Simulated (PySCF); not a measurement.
Gas-phase reaction: NH2OH + 2 H2SiO → H3SiNH2 + SiO(OH)2

Computed with PySCF and rigid-rotor harmonic-oscillator thermochemistry at 1 bar. † marks an energy on the PBE0/def2-TZVP geometry and frequencies; other levels use their own. CCSD(T) freezes the core. All species are closed-shell singlets. H2SiO, H3SiNH2, SiO(OH)2: computed as isolated molecules; such fragments, hydroxides, amides, oligomers or adducts are transient or little studied in the gas. CCSD(T) isn't extrapolated to the basis-set limit. Warning, large T1 diagnostic: H2SiO (CCSD(T)/def2-TZVPP†).

| level | ΔH°(298 K), kJ |
|---|---|
| CCSD(T)/def2-TZVPP† | [?] |
| PBE/def2-SVP | [?] |
| PBE0/def2-QZVP† | -609 |
| PBE0/def2-SVP† | -588 |
| r2SCAN/def2-TZVP† | -612 |
| LDA/def2-TZVP† | [?] |

**Question.** Fill in the missing entries.

**Answer.** 
- CCSD(T)/def2-TZVPP†, ΔH°(298 K), kJ: -606
- PBE/def2-SVP, ΔH°(298 K), kJ: -547
- LDA/def2-TZVP†, ΔH°(298 K), kJ: -622
